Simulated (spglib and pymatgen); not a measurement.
```cif
data_Ce2Cu2Ga6
_chemical_formula_sum 'Ce2 Ga6 Cu2'
_space_group_name_H-M_alt 'I-4m2'
_space_group_IT_number 119
_space_group_name_Hall 'I -4 -2'
_cell_length_a 4.19877
_cell_length_b 4.19877
_cell_length_c 10.48451
_cell_angle_alpha 90.000
_cell_angle_beta 90.000
_cell_angle_gamma 90.000
loop_
_atom_site_label
_atom_site_type_symbol
_atom_site_symmetry_multiplicity
_atom_site_Wyckoff_symbol
_atom_site_fract_x
_atom_site_fract_y
_atom_site_fract_z
_atom_site_occupancy
Ce1 Ce 2 a 0.00000 0.00000 0.00000 1
Ga1 Ga 4 e 0.00000 0.00000 0.38170 1
Ga2 Ga 2 c 0.00000 0.50000 0.25000 1
Cu1 Cu 2 d 0.50000 0.00000 0.25000 1
```

Task: What layers does a cut along (101) meet, and what is the surface unit cell?

Result: Surface mesh 4.199 Å × 6.025 Å, angle 110.4°, area 23.71 Å². The stacking repeats (up to a lateral shift) every 3.898 Å. Layers (atoms within 0.1 Å grouped), per mesh:

```csv
layer,height (Å),atoms,gap to next (Å)
1,0.00,Ga,0.51
2,0.51,Ga,0.92
3,1.44,Ga,0.51
4,1.95,Cu,0.97
5,2.92,Ce,0.97
```

Structure: Materials Project mp-1226613, relaxed with DFT. By spglib and pymatgen, symprec 0.01 Å.
